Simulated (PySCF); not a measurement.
Gas-phase reaction: 2 (CH3)3SiOH + Si(OH)4 → 3 H3SiOCH3 + 3 HCHO (formaldehyde)

Method: PySCF energies plus ideal-gas RRHO corrections (1 bar). † marks an energy on the PBE0/def2-TZVP geometry and frequencies. MP2 freezes the core. All species are closed-shell singlets. MP2 isn't extrapolated to the basis-set limit.

MP2/def2-SVP† gives ΔH°(298 K) = 1091 kJ.

What do ωB97M-V/def2-TZVP†, PBE/def2-TZVP†, MP2/def2-TZVPP† give?

ωB97M-V/def2-TZVP†: 1212 kJ; PBE/def2-TZVP†: 1136 kJ; MP2/def2-TZVPP†: 1270 kJ. For scale, ΔH°(298 K) is 1091 kJ at this level, 1212 kJ at ωB97M-V/def2-TZVP†, and runs from 619 to 1316 kJ over the 18 levels computed.
